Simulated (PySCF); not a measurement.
Gas-phase reaction: 3 BH + 2 N + NH₃ → 3 HBNH

Energies from PySCF, thermal terms from the rigid-rotor harmonic-oscillator model, ideal gas at 1 bar. † marks an energy on the PBE0/def2-TZVP geometry and frequencies; other levels use their own. MP2 and CCSD(T) freeze the core. 6-31G* has spherical d functions here. Open shells (unrestricted): N (multiplicity 4); the rest are closed-shell singlets. B3LYP is the form with VWN-RPA correlation. HBNH: computed as isolated molecules; such fragments, hydroxides, amides, oligomers or adducts are transient or little studied in the gas. MP2 isn't extrapolated to the basis-set limit. CCSD(T) isn't extrapolated to the basis-set limit.

```tsv
level	ΔH°(298 K), kJ
B3LYP/6-31G*	-2115
CCSD(T)/def2-TZVPP†	-1985
HF/6-31G*	?
HF/def2-TZVP†	-1450
MP2/def2-TZVPP†	-2149
PBE0/def2-QZVP†	-2159
PBE0/def2-TZVP	?
r2SCAN/def2-TZVP†	?
ωB97M-V/def2-TZVP†	?
ωB97X-V/def2-TZVP†	-2115
```

Some entries are withheld; supply them.


- HF/6-31G*, ΔH°(298 K), kJ: -1428
- PBE0/def2-TZVP, ΔH°(298 K), kJ: -2155
- r2SCAN/def2-TZVP†, ΔH°(298 K), kJ: -2172
- ωB97M-V/def2-TZVP†, ΔH°(298 K), kJ: -2123
